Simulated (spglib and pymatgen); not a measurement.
Simulated powder pattern, Cu Kα1, λ = 1.54056 Å (kinematic, ideal powder, no thermal factors, no anomalous dispersion; the 14 strongest lines at most, above 1 %, up to 2θ = 90°):

```json
[
 {"2θ (°)": "30.25", "I/Imax (%)": "18"},
 {"2θ (°)": "34.43", "I/Imax (%)": "26"},
 {"2θ (°)": "34.83", "I/Imax (%)": "21"},
 {"2θ (°)": "35.38", "I/Imax (%)": "100"},
 {"2θ (°)": "36.29", "I/Imax (%)": "11"},
 {"2θ (°)": "37.47", "I/Imax (%)": "12"},
 {"2θ (°)": "42.65", "I/Imax (%)": "32"},
 {"2θ (°)": "43.96", "I/Imax (%)": "17"},
 {"2θ (°)": "45.55", "I/Imax (%)": "12"},
 {"2θ (°)": "46.31", "I/Imax (%)": "11"},
 {"2θ (°)": "56.19", "I/Imax (%)": "11"},
 {"2θ (°)": "62.91", "I/Imax (%)": "12"},
 {"2θ (°)": "64.69", "I/Imax (%)": "11"},
 {"2θ (°)": "73.35", "I/Imax (%)": "11"}
]
```

### Question
To which candidate does the pattern belong?
(A) Tb3Ga8Rh3, Immm (No. 71), a = 4.2366 Å, b = 9.8946 Å, c = 12.3468 Å, α = β = γ = 90.00°
(B) TbBRh3, Pm-3m (No. 221), a = b = c = 4.1792 Å, α = β = γ = 90.00°
(C) Tb3GaC, Pm-3m (No. 221), a = b = c = 4.8714 Å, α = β = γ = 90.00°
(D) TbGaAu, C2/m (No. 12), a = 10.4444 Å, b = 4.4594 Å, c = 7.1469 Å, α = γ = 90.00°, β = 131.77°

### Answer
A, Tb3Ga8Rh3, Immm (No. 71), a = 4.2366 Å, b = 9.8946 Å, c = 12.3468 Å, α = β = γ = 90.00°

Other candidates: TbGaAu, DFT-relaxed, Materials Project mp-1217530; TbBRh3, DFT-relaxed, Materials Project mp-3869; Tb3GaC, DFT-relaxed, Materials Project mp-1206878.

Coordinates from mp-1104593 of the Materials Project (computed, not measured). (spglib and pymatgen; tolerance 0.01 Å.)
